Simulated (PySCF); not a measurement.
Gas-phase reaction: 2 B(OH)3 → 2 BH3 + 3 O2

Energies from PySCF, thermal terms from the rigid-rotor harmonic-oscillator model, ideal gas at 1 bar. † marks an energy on the PBE0/def2-TZVP geometry and frequencies; other levels use their own. MP2 and CCSD(T) freeze the core. 6-31G* has spherical d functions here. Open shells (unrestricted): O2 (multiplicity 3); the rest are closed-shell singlets. B3LYP is the form with VWN-RPA correlation. MP2 isn't extrapolated to the basis-set limit. CCSD(T) isn't extrapolated to the basis-set limit.

```tsv
level	ΔH°(298 K), kJ
B3LYP/6-31G*	1945
B3LYP/def2-TZVP†	___
CCSD(T)/def2-SVP†	___
CCSD(T)/def2-TZVPP†	2162
HF/def2-TZVP†	1928
MP2/def2-TZVPP†	2248
PBE/def2-SVP	___
PBE/def2-TZVP†	2033
ωB97M-V/def2-TZVP†	___
```

**Question.** Some entries are withheld; supply them.

**Answer.** 
- B3LYP/def2-TZVP†, ΔH°(298 K), kJ: 2054
- CCSD(T)/def2-SVP†, ΔH°(298 K), kJ: 2108
- PBE/def2-SVP, ΔH°(298 K), kJ: 2046
- ωB97M-V/def2-TZVP†, ΔH°(298 K), kJ: 2149
